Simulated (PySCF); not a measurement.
Gas-phase reaction: GeH4 + 2 Ge2O2 + 4 F2 = Ge(OH)4 + 4 GeF2

Computed with PySCF and rigid-rotor harmonic-oscillator thermochemistry at 1 bar. † marks an energy on the PBE0/def2-TZVP geometry and frequencies; other levels use their own. MP2 and CCSD(T) freeze the core. All species are closed-shell singlets. B3LYP is the form with VWN-RPA correlation. Ge: all electrons, no relativistic terms. Ge2O2, Ge(OH)4: computed as isolated molecules; such fragments, hydroxides, amides, oligomers or adducts are transient or little studied in the gas. MP2 isn't extrapolated to the basis-set limit; its ΔH°(298 K) is -2663.4 kJ in def2-SVP and -2729.0 kJ in def2-TZVPP. CCSD(T) isn't extrapolated to the basis-set limit; its ΔH°(298 K) is -2541.3 kJ in def2-SVP and -2612.1 kJ in def2-TZVPP. The harmonic model lacks anharmonicity and excited electronic states, which grow with temperature; levels with a mode under 35 cm⁻¹ are left out. Internal rotation in Ge(OH)4 is treated as a harmonic vibration of one conformer, which makes the entropy rough.

```json
[
 {"level": "B3LYP/def2-TZVP†", "ΔE electronic, kJ": "-2660", "ΔH°(298 K), kJ": "-2618", "ΔS°(298 K), J/K": "-184", "ΔG°(2000 K), kJ": "-2280"},
 {"level": "CCSD(T)/def2-SVP†", "ΔE electronic, kJ": "-2583", "ΔH°(298 K), kJ": "-2541", "ΔS°(298 K), J/K": "-184", "ΔG°(2000 K), kJ": "-2203"},
 {"level": "CCSD(T)/def2-TZVPP†", "ΔE electronic, kJ": "-2653", "ΔH°(298 K), kJ": "-2612", "ΔS°(298 K), J/K": "-184", "ΔG°(2000 K), kJ": "-2274"},
 {"level": "HF/def2-TZVP†", "ΔE electronic, kJ": "-2899", "ΔH°(298 K), kJ": "-2858", "ΔS°(298 K), J/K": "-184", "ΔG°(2000 K), kJ": "-2520"},
 {"level": "MP2/def2-SVP†", "ΔE electronic, kJ": "-2705", "ΔH°(298 K), kJ": "-2663", "ΔS°(298 K), J/K": "-184", "ΔG°(2000 K), kJ": "-2325"},
 {"level": "MP2/def2-TZVPP†", "ΔE electronic, kJ": "-2770", "ΔH°(298 K), kJ": "-2729", "ΔS°(298 K), J/K": "-184", "ΔG°(2000 K), kJ": "-2391"},
 {"level": "PBE/def2-TZVP†", "ΔE electronic, kJ": "-2550", "ΔH°(298 K), kJ": "-2509", "ΔS°(298 K), J/K": "-184", "ΔG°(2000 K), kJ": "-2171"},
 {"level": "PBE0/def2-TZVP", "ΔE electronic, kJ": "-2654", "ΔH°(298 K), kJ": "-2613", "ΔS°(298 K), J/K": "-184", "ΔG°(2000 K), kJ": "-2275"},
 {"level": "r2SCAN/def2-TZVP†", "ΔE electronic, kJ": "-2660", "ΔH°(298 K), kJ": "-2618", "ΔS°(298 K), J/K": "-184", "ΔG°(2000 K), kJ": "-2280"}
]
```
ΔH° is lowest at HF/def2-TZVP† and highest at PBE/def2-TZVP†. No reference value is set beside these.
